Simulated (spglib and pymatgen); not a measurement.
Space group Pnma (No. 62); a = 8.275 Å, b = 9.508 Å, c = 12.103 Å, α = β = γ = 90.00°

| atom | site | symmetry | x | y | z |
|---|---|---|---|---|---|
| Tb | 4c | .m. | 0.1450 | 0.2500 | 0.7143 |
| Tb | 8d | 1 | 0.1944 | 0.5629 | 0.4411 |
| Tb | 4c | .m. | 0.4749 | 0.2500 | 0.4880 |
| Tb | 4c | .m. | 0.3151 | 0.2500 | 0.2191 |
| Bi | 4c | .m. | 0.0903 | 0.2500 | 0.4582 |
| Bi | 8d | 1 | 0.0665 | 0.5045 | 0.1739 |

Problem. List the spots of the zero-order Laue zone for the beam along [210].

Solution. one of each Friedel pair, out to 0.51 1/Å (kinematic intensities, thin crystal, no double diffraction; above 0.5 % of the strongest):

| hkl | g (1/Å) | d (Å) | I (%) |
|---|---|---|---|
| 002 | 0.165 | 6.052 | 3.0 |
| 1 -2 1 | 0.256 | 3.902 | 5.4 |
| 1 -2 -1 | 0.256 | 3.902 | 5.4 |
| 1 -2 2 | 0.294 | 3.407 | 3.3 |
| 1 -2 -2 | 0.294 | 3.407 | 3.3 |
| 004 | 0.330 | 3.026 | 55 |
| 1 -2 3 | 0.347 | 2.883 | 100 |
| 1 -2 -3 | 0.347 | 2.883 | 100 |
| 1 -2 4 | 0.410 | 2.439 | 1.0 |
| 1 -2 -4 | 0.410 | 2.439 | 1.0 |
| 1 -2 5 | 0.479 | 2.087 | 20 |
| 1 -2 -5 | 0.479 | 2.087 | 20 |
| 2 -4 0 | 0.485 | 2.061 | 26 |
| 006 | 0.496 | 2.017 | 9.8 |
| 2 -4 2 | 0.513 | 1.951 | 9.7 |
| 2 -4 -2 | 0.513 | 1.951 | 9.7 |

Coordinates from mp-31463 of the Materials Project (computed, not measured). Analysis: spglib and pymatgen, 0.01 Å.
